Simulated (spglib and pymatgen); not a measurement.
CaH2CClO3: a form to analyse

```
CaH2CClO3
1.0
    4.92237    -3.74959     0.00000
    4.92237     3.74959     0.00000
   -4.64844     0.00000     5.36880
Ca H C Cl O
2 4 2 2 6
Direct
  0.13664   0.13664   0.39110
  0.86336   0.86336   0.60890
  0.64097   0.17655   0.97028
  0.35903   0.82345   0.02972
  0.82345   0.35903   0.02972
  0.17655   0.64097   0.97028
  0.39607   0.60393   0.50000
  0.60393   0.39607   0.50000
  0.76197   0.76197   0.13030
  0.23803   0.23803   0.86970
  0.20882   0.56816   0.50726
  0.79118   0.43184   0.49274
  0.43184   0.79118   0.49274
  0.56816   0.20882   0.50726
  0.81396   0.18604   0.00000
  0.18604   0.81396   0.00000
```

Q: Give the reciprocal lattice vectors (with 2π) and the volume of the Brillouin zone.

A: rows in 1/Å:
```
 0.6382  -0.8379   0.5526
 0.6382   0.8379   0.5526
 0.0000   0.0000   1.1703
```

Zone volume 1.252 Å⁻³.

Q: Reduce the Γ-centred 8×8×8 Monkhorst–Pack mesh by symmetry and time reversal: how many points are left?

A: 150 of 512.

The structure is the DFT-relaxed one (GGA, GGA+U or r2SCAN) of Materials Project entry mp-644418. (spglib and pymatgen; tolerance 0.01 Å.)
